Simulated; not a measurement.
## A failed many-body run on WSe2 (P6_3/mmc)

A first try at the lowest exciton of WSe2 (P6_3/mmc), what the program said, and an input that works.

Main program and level: unnamed code; Bethe-Salpeter equation with static RPA screening on PBE, plane waves, PAW; PAW set soft_1.

The database entry behind the starting cell differs from later determinations by our own check (a about 0.2 % long), so it need not match the best structure at ambient conditions.

### 1. Set-up

Symmetry: P6_3/mmc, No. 194, hexagonal system. Conventional cell: a = 3.290 Å, b = 3.290 Å, c = 12.970 Å, α = 90.00°, β = 90.00°, γ = 120.00°. W has 6 Se at 2.53 Å nearest. Nearest to Se lie 3 W at 2.53 Å. Farther neighbours and most contacts between anions are not listed.

As a file:

```cif
data_structure
_symmetry_space_group_name_H-M 'P6_3/mmc'
_symmetry_Int_Tables_number 194
_cell_length_a 3.2900
_cell_length_b 3.2900
_cell_length_c 12.9700
_cell_angle_alpha 90.000
_cell_angle_beta 90.000
_cell_angle_gamma 120.000
_cell_volume 121.58
loop_
_atom_site_label
_atom_site_type_symbol
_atom_site_symmetry_multiplicity
_atom_site_Wyckoff_symbol
_atom_site_fract_x
_atom_site_fract_y
_atom_site_fract_z
_atom_site_occupancy
W1 W 2 c 0.33333 0.66667 0.25000 1
Se1 Se 4 f 0.33333 0.66667 0.62100 1
```

The cell and positions come from the Crystallography Open Database and are kept as given unless a step says otherwise. Spin-orbit coupling is left out unless a step names it. The default PAW set here is soft_1. Its files were made with PBE.

### 2. First try

Input file input.yaml:

```yaml
crystal:
  lattice:
    - [3.29, 0.0, 0.0]
    - [-1.645, 2.8492235785, 0.0]
    - [0.0, 0.0, 12.97]
  atoms:
    - { symbol: W, position: [0.3333333333, 0.6666666667, 0.25] }
    - { symbol: W, position: [0.6666666667, 0.3333333333, 0.75] }
    - { symbol: Se, position: [0.3333333333, 0.6666666667, 0.621] }
    - { symbol: Se, position: [0.6666666667, 0.3333333333, 0.121] }
    - { symbol: Se, position: [0.3333333333, 0.6666666667, 0.879] }
    - { symbol: Se, position: [0.6666666667, 0.3333333333, 0.379] }
kpoints:
  mp_grid: { grid: [6, 6, 2] }
hamiltonian:
  xc: pbe
  pseudopotentials: { kind: paw, paw: { folder: soft_1 } }
scf:
  occupations: { method: fixed }
gw:
  n_empty_bands: 128
  ecut_chi: 60
  qp_bands: [v2, c2]
  qp_kpoints: band_edges
  screening: { model: contour_deformation }
  q_mesh: [1, 1, 1]
  bse: { transition_bands: [v2, c2] }
```

Started as:

```console
$ dft run input.yaml --threads 3 --pin off --max-ram 92160MiB --backend cpu --events-out ev --progress --plain --runs-dir out
```

Numbers of over 12 decimals in the logs are rounded to 6 here.

Log:

```text
Error: inconsistent input (gw.bse, gw.q_mesh): the BSE direct kernel pairs every (k, k′) transition, so its q = k − k′ transfer set is the full k-mesh — a coarser gw.q_mesh cannot host it; drop q_mesh (the screening then runs on the k-mesh) or drop the bse: block
```

Elapsed: 0.06 s, on 3 threads of AMD EPYC 7R13 (Zen 3), shared host; peak memory 0.038 GiB.

**Diagnosis.**

The run ended with an error.

The program's message: “Error: inconsistent input (gw.bse, gw.q_mesh): the BSE direct kernel pairs every (k, k′) transition, so its q = k − k′ transfer set is the full k-mesh — a coarser gw.q_mesh cannot host it; drop q_mesh …”

The fault: q mesh beside excitons. The electron-hole kernel needs every transfer of the k mesh.

### 3. A better input

Optical absorption needs the electron-hole interaction, solved here in a basis of vertical transitions on the mesh. The screening is rebuilt for this mesh, statically, with 197 empty bands and 150 eV, which need not match the G0W0 run that gave the shift.

input.yaml, the sections that differ from step 2:

```yaml
gw:
  n_empty_bands: 197
  ecut_chi: 150
  qp_bands: [v1, c1]
  qp_kpoints: []
  bse:
    transition_bands: [v12, c6]
    qp_source: scissors
    spin: both
    broadening: 0.15
    e_max: 8
    de: 0.05
    n_excitons: 12
    scissors: 0.419
# crystal, kpoints, hamiltonian, scf: as in step 2
```

Started as:

```console
$ dft run input.yaml --threads 3 --pin off --max-ram 92160MiB --backend cuda --events-out ev --progress --plain --runs-dir out --devices 1 --max-vram 13GiB
```

Log:

```text
GPUs: using 1 of 1 available (devices: 1).
[...]
device memory: the entry about to start is reckoned to put 2.5 GiB on a device that reports 53.9 GiB free (of which the cap on the GPU budget leaves the run 13.0 GiB)
GPU FFT provider: cuFFT
GPU libraries: cuBLAS 13.8.2, cuFFT 12.4.0, cuSOLVER 12.3.4
Crystal: 6 atoms, lattice volume = 121.580 Å³
Basis set: ecut = 420 eV, 2419 PW (Γ)
Bands: 56, of which v1, the nominal top of the filled ones, is band 46 counted from 1 (45 counted from 0)
Symmetry: 24 space group operations
[...]
k-points: 14 of 72
[...]
GPU buffer pool allocated for 51840 grid points (all kernels)
GPU transforms: local potential and band sums: pruned to the plane-wave sphere, on 24×24×90
[...]
SCF iter   1: F=—  HF=-42652.436899 eV  |F-HF|=—  |Δ(HF+E_count)|=         —  Δρ=3.59e-2  dr2=5.38e0  ethr=3.10e-3  ⟨swp⟩=4.9  Hψ=2428  notcnv=0  defer=76
[...]
no quasiparticle row is asked (gw.qp_kpoints: []): no self-energy is formed
--- BSE, the full Hamiltonian: transition bands 35..52 (1-based), QP source scissors Δ = 0.4190 eV, η = 0.1500 eV ---
  direct gap over the transition bands E_g = 1.9444 eV
  independent-particle ε₂ (isotropic): the first peak in photon energy that reaches 0.5 of the largest value on the photon grid stands at 3.1000 eV
  singlet: D = 5220 transitions (at most N_k N_v N_c = 72·13·8), matrices of 18.18 MB by symmetry, their asymmetry as assembled 3.19e-13
    solver: dense (5220 poles)
    ε₂ (isotropic): the first peak in photon energy that reaches 0.5 of the largest value on the photon grid stands at 1.8000 eV
    lowest excitons Ω (binding E_g − Ω): Ω1 = 1.7862 eV (0.1582 eV) Ω2 = 1.7862 eV (0.1582 eV) Ω3 = 1.7863 eV (0.1582 eV)
  triplet (exchange-off; dark — its exciton energies are the physical product): D = 5220 transitions (at most N_k N_v N_c = 72·13·8), matrices of 18.18 MB by symmetry, their asymmetry as assembled 3.19e-13
    solver: dense (5220 poles)
[...]
[key lines of the parts left out:]
SCF converged after 9 iterations
Free energy (F): -42651.440017 eV
Fermi energy:    12.576123 eV
```

Wall time 34 s (1 × NVIDIA H100 80GB HBM3 (shared by 6 runs) with 3 threads); peak memory 2 GiB; 67 s of CPU time.

This step gave:

```
RPA ε∞ on this mesh (eigenvalues)                              : 7.117, 15.28, 15.28
lowest singlet exciton                                         : 1.786 eV
binding of the lowest state below the direct gap               : 0.1582 eV
first strong exciton (over a fiftieth of the strongest listed) : 1.786 eV
direct gap of the transition levels                            : 1.944 eV
transitions in the window                                      : 5220
lowest triplet exciton                                         : 1.753 eV
triplet binding                                                : 0.1913 eV
```

The binding is 0.88 times the screened Coulomb term of one mesh cell (0.18 eV), so it is not shown settled. The estimate is rough where screening is anisotropic.

The lowest singlet stands at 1.786 eV, 0.158 eV under the least direct gap on its mesh.

### 4. Summary of results

```json
{
  "first try": "refused after 0.06 s",
  "better run": "lowest singlet 1.79 eV (6×6×2 mesh, bands v12 to c6, scissors 0.419 eV, screening to 150 eV, broadening 0.15 eV)"
}
```

What this shows: Without the fault the step runs. The lowest singlet lies at 1.786 eV, 0.158 eV below the direct gap of 1.944 eV and is bright. The many-body steps are scalar-relativistic: spin-orbit coupling is not in them.

[Paths, hosts, dates, memory and timing lines, banners, echoed tables and standing remarks are left out of the program output.]

[Logs are printed without paths, hosts, clocks, repeated set-up lines and the standing remarks that a program may print on its own settings, such as how far it seeks lower states.]

[Runs of the session that timed out or met a known fault of the program may be left out.]

[Cells called generated may have been cut or substituted from an entry of the Crystallography Open Database or the Materials Project.]

[Hosts, paths, dates, database ids (printed as entryN), source tags and the programs' standing remarks are cut or masked in the printed files.]
